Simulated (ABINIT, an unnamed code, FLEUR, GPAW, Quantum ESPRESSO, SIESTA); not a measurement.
# Code comparison for BeO (P6_3mc, 8 atoms in the cell)

Self-consistent single point.

```
BeO
1.0
    2.71731     0.00000     0.00000
   -1.35866     2.35326     0.00000
    0.00000     0.00000     8.89578
Be O
4 4
Direct
  0.00000   0.00000   0.00000
  0.00000   0.00000   0.50000
  0.66667   0.33333   0.75018
  0.33333   0.66667   0.25018
  0.00000   0.00000   0.81216
  0.00000   0.00000   0.31216
  0.66667   0.33333   0.56329
  0.33333   0.66667   0.06329
```

Shared settings, as the unnamed code writes them: kpoints.mp_grid.grid = 14 14 4; scf.occupations.method = gaussian; scf.occupations.width = 0.2 eV. Potentials and cutoffs stand in the table.

```
code                                                                                                                                 model  pressure (GPa)  largest force (eV/Å)  gap on the mesh (eV)           cutoff
----------------  ------------------------------------------------------------------------------------------------------------------------  --------------  --------------------  --------------------  ---------------
SIESTA            LDA PW92, numerical atomic orbitals DZP, PseudoDojo LDA standard norm-conserving potentials (rewritten from UPF to PSML)          -13.51                 0.230                 7.240      grid 350 Ry
GPAW                                                                         LDA (Perdew-Wang 92), GPAW PAW datasets LDA (gpaw-data 1.0.1)               –                 0.212                 7.184           950 eV
FLEUR                                                         LDA (Perdew-Zunger), all-electron FLAPW (FLEUR), scalar-relativistic valence               –                 0.220                 7.264  Kmax 4.1 1/bohr
Quantum ESPRESSO                                                                       LDA (PZ), GBRV 1.5 ultrasoft (LDA) pseudopotentials          -13.38                 0.213                 7.225            40 Ry
ABINIT                                                     LDA (PW92), norm-conserving pseudopotentials (PseudoDojo nc-sr-04 LDA standard)          -14.46                 0.213                 7.254            44 Ha
unnamed                                                                                        LDA (PW92), default PAW files made with PBE          -14.90                 0.213                 7.194           420 eV
```

Size of the force on each atom (eV/Å): Sizes of forces hide their directions.

| code | Be1 | Be2 | Be3 | Be4 | O5 | O6 | O7 | O8 |
|---|---|---|---|---|---|---|---|---|
| SIESTA | 0.145 | 0.145 | 0.056 | 0.056 | 0.129 | 0.129 | 0.230 | 0.230 |
| GPAW | 0.149 | 0.149 | 0.047 | 0.047 | 0.111 | 0.111 | 0.212 | 0.212 |
| FLEUR | 0.157 | 0.157 | 0.047 | 0.047 | 0.111 | 0.111 | 0.220 | 0.220 |
| Quantum ESPRESSO | 0.154 | 0.154 | 0.047 | 0.047 | 0.106 | 0.106 | 0.213 | 0.213 |
| ABINIT | 0.157 | 0.157 | 0.048 | 0.048 | 0.104 | 0.104 | 0.213 | 0.213 |
| unnamed code | 0.156 | 0.156 | 0.048 | 0.048 | 0.105 | 0.105 | 0.213 | 0.213 |

A dash marks a value that a program does not give, or that is left out as unsure.

Gaps are read on the mesh.

The spread over the programs that give each value: pressure within 1.52 GPa; largest force within 0.018 eV/Å; gap on the mesh within 0.080 eV.

SIESTA uses small atom-centred bases, whose incompleteness enters pressures, forces and empty levels differently from a plane-wave cutoff. FLEUR treats all electrons, but the usual bases taken here (sphere radii, linearisation, local orbitals, empty states) were not tested for convergence, so the values are no reference for the others. The unnamed code's pressure is given at a fixed set of plane waves, as the other plane-wave codes print theirs; with its correction for the finite basis it is -13.77 GPa (the shift of 1.14 GPa shows how far the cutoff is from converged). The pressure of GPAW is left out: its cutoff lies under the one at which its stress was checked. The same LDA comes in different parametrisations, which differ slightly. In the pressure, Quantum ESPRESSO (by 1.08) lies more than 1 GPa from the median of the plane-wave programs.

The starting cell was generated: these elements placed on a structure prototype, without a prior relaxation; it need not be a known phase or ordering of this composition. Its lattice was rescaled by a random factor within 2.5 % of one.

Keys are those of the unnamed code.
